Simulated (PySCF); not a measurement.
Gas-phase reaction: 2 InHCl2 + In2O ⇌ 4 InCl + H + OH

Computed with PySCF (xtb for GFN2) and rigid-rotor harmonic-oscillator thermochemistry at 1 bar. † marks an energy on the PBE0/def2-TZVP geometry and frequencies; other levels use their own. MP2 and CCSD(T) freeze the core. Open shells (unrestricted): H (multiplicity 2), OH (multiplicity 2); the rest are closed-shell singlets. GFN2 has no spin-polarisation term. Spin-orbit splitting is ignored; it lowers the true energy and changes the entropy of OH. In: scalar-relativistic def2 core potential, no spin-orbit coupling. InHCl2: computed as isolated molecules; such fragments, hydroxides, amides, oligomers or adducts are transient or little studied in the gas. MP2 isn't extrapolated to the basis-set limit. CCSD(T) isn't extrapolated to the basis-set limit. Warning, large T1 diagnostic: In2O (CCSD(T)/def2-TZVPP†).

```csv
level,"ΔH°(298 K), kJ"
CCSD(T)/def2-SVP†,387
CCSD(T)/def2-TZVPP†,(withheld)
GFN2-xTB,431
MP2/def2-SVP†,(withheld)
PBE/def2-SVP,363
PBE0/def2-TZVP,(withheld)
ωB97M-V/def2-TZVP†,396
```

Complete the blanks.


- CCSD(T)/def2-TZVPP†, ΔH°(298 K), kJ: 388
- MP2/def2-SVP†, ΔH°(298 K), kJ: 437
- PBE0/def2-TZVP, ΔH°(298 K), kJ: 355
